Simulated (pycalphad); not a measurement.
An equivalent pycalphad script:

```python
from pycalphad import Database, equilibrium, calculate, variables as v
import numpy as np
db = Database('COST507.tdb')
comps = ['MG', 'MN', 'CR', 'AL', 'VA']
phases = ['AL11CR2', 'AL11MN4', 'AL12MN', 'AL13CR2', 'AL4CR', 'AL4MN', 'AL6MN', 'AL8CR5_H', 'AL8CR5_L', 'AL8MN5_D810', 'AL9CR4_H', 'AL9CR4_L', 'ALCR2', 'ALMGMN_T', 'ALMG_BETA', 'ALMG_EPS', 'ALMG_GAMMA', 'BCC_A2', 'CBCC_A12', 'CR3MN5', 'CUB_A13', 'FCC_A1', 'HCP_A3', 'HIGH_SIGMA', 'LIQUID', 'SIGMA']
eq = equilibrium(db, comps, phases, {v.X('MN'): 0.0491, v.X('CR'): 0.0281, v.X('AL'): 0.0012, v.T: np.arange(1650, 349, -25), v.P: 101325, v.N: 1}, output=['HM', 'SM'])
```

Source of the numbers: pycalphad with the COST 507 light-alloy database (1999); pressure 1 atm. No gas phase is included, though pure Mg would boil below 1377 °C. These are 1990s assessments: newer ones move some temperatures and phases. Not assessed as a whole: an extrapolation from subsystems, which can miss ternary compounds. Phase fractions are per mole of atoms. Diffusion is slow at the low end, where real alloys seldom reach equilibrium.

Results at three of the temperatures:

```
T = 1425.00 K, P = 101325 Pa, N = 1 mol of atoms
G = -82482 J/mol, H = 43838 J/mol, S = 88.65 J/(mol K)  (SER reference)
chemical potentials (J/mol): Mg -82449, Mn -88351, Cr -69903, Al -162467
phase             fraction      x(Mg)      x(Mn)      x(Cr)      x(Al)
LIQUID              0.9484     0.9717     0.0274   0.000362   0.000572
BCC_A2              0.0516   0.000279     0.4488     0.5382     0.0128
```

```
T = 1275.00 K, P = 101325 Pa, N = 1 mol of atoms
G = -69486 J/mol, H = 38337 J/mol, S = 84.57 J/(mol K)  (SER reference)
chemical potentials (J/mol): Mg -69409, Mn -73922, Cr -60965, Al -147152
phase             fraction      x(Mg)      x(Mn)      x(Cr)      x(Al)
LIQUID              0.9413     0.9791     0.0205   0.000103   0.000348
BCC_A2              0.0587   0.000252     0.5079     0.4769     0.0149
```

```
T = 375.00 K, P = 101325 Pa, N = 1 mol of atoms
G = -13052 J/mol, H = 1203 J/mol, S = 38.01 J/(mol K)  (SER reference)
chemical potentials (J/mol): Mg -12482, Mn -21868, Cr -14686, Al -51280
phase             fraction      x(Mg)      x(Mn)      x(Cr)      x(Al)
HCP_A3              0.9216     1.0000   3.82e-07   2.62e-06   1.38e-07
CR3MN5              0.0746       none     0.6250     0.3750       none
CUB_A13             0.0035   7.33e-11     0.6788    0.00023     0.3210
BCC_A2              0.0003   3.13e-08     0.3498     0.4323     0.2179
```

Changes of the phase set, refined by bisection:

```tsv
T (°C)	phases above	phases below
891.8	BCC_A2 + LIQUID	BCC_A2 + CR3MN5 + LIQUID
649.8	BCC_A2 + CR3MN5 + LIQUID	BCC_A2 + CR3MN5 + HCP_A3
534.5	BCC_A2 + CR3MN5 + HCP_A3	BCC_A2 + CR3MN5 + CUB_A13 + HCP_A3
```

Database names, with the compositions (at.%) that they take in these runs: CR3MN5: Mn 62 Cr 38. BCC_A2 is bcc; HCP_A3 is hcp; CUB_A13 is β-Mn. An entry "none" or "no" means that the model of the phase leaves that element out.
